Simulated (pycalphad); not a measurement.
CALPHAD calculation (pycalphad, COST 507 light-alloy database (1999)), 1 atm. The database dates from 1999; later assessments differ in places, in temperatures and in the compounds included. Phase fractions are per mole of atoms.

Give the equilibrium state of Al-0.64Zn-15.74Sn (at.%) at 387 °C.

FCC_A1, fraction 0.822, with 0.47 Zn, 0.04 Sn at.%; LIQUID, fraction 0.178, with 1.4 Zn, 88.2 Sn at.%.

Give the equilibrium state of Al-0.64Zn-15.74Sn (at.%) at 147 °C.


```
T = 420.00 K, P = 101325 Pa, N = 1 mol of atoms
G = -14046 J/mol, H = 3227 J/mol, S = 41.13 J/(mol K)  (SER reference)
chemical potentials (J/mol): Al -12461, Zn -22603, Sn -22120
phase             fraction      x(Al)      x(Zn)      x(Sn)
FCC_A1              0.8419     0.9926     0.0074   3.79e-06
BCT_A5              0.1581     0.0031     0.0012     0.9957
```

FCC_A1 is fcc; BCT_A5 is bct (Sn).
